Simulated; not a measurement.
## Functionals side by side, with their cost (level): Mg₂ZnO₃ (P1, 6 atoms in the cell)

```
Mg2ZnO3
1.0
    3.03300     0.00000     0.00000
   -1.51650     2.62665     0.00000
    0.00000     0.00000     7.40332
Mg Zn O
2 1 3
Direct
  0.33453   0.69425   0.66257
  0.68778   0.34603   0.34076
  0.99738   0.98112   0.99393
  0.33558   0.65889   0.16883
  0.63927   0.30254   0.82950
  0.00545   0.01717   0.50441
```

Program: an electronic-structure code, default PAW files; each row names its functional.

Base settings: basis.ecutwfc = 420 eV; kpoints.mp_grid.grid = 5 5 2; hamiltonian.xc = hse06; hamiltonian.pseudopotentials = {kind: paw}, with the files named one by one; scf.occupations.method = fermi_dirac; scf.occupations.width = 0.05 eV.

Differences are taken from HSE06, a reference of convenience: it is no measurement, and no ranking of the functionals follows. Where a row names another cutoff or potentials, its difference holds that change too.

Core times come from one kind of shared machine and are given to one figure; runs under 30 s give none.

The starting cell comes from a database of computed structures (which also holds hypothetical and non-ambient phases and stackings), without a prior relaxation at this level. Its atoms were displaced at random from the sites of space group no. 164. In the base run, with a pressure of about -6 GPa the cell is away from its equilibrium volume at this level. In the base run, forces exceed 1 eV/Å. The program's pressure includes its estimate of the finite-basis (Pulay) stress.

```csv
level,gap on the mesh less reference (eV),pressure less reference (GPa),largest difference in the force on any atom (eV/Å),core time / reference (rough)
"PBEsol (hamiltonian.pseudopotentials: {kind: paw}, with the files named one by one → {kind: paw} (the program's default PAW files))",-1.841,0.70,0.097,–
PBE0,0.730,-0.01,0.008,0.8
HSE06,0.000,0.00,0.000,1
```

PBEsol (hamiltonian.pseudopotentials: {kind: paw}, with the files named one by one → {kind: paw} (the program's default PAW files)) ran in under 30 s, against roughly 100 s for HSE06.

Keys are those of the program.
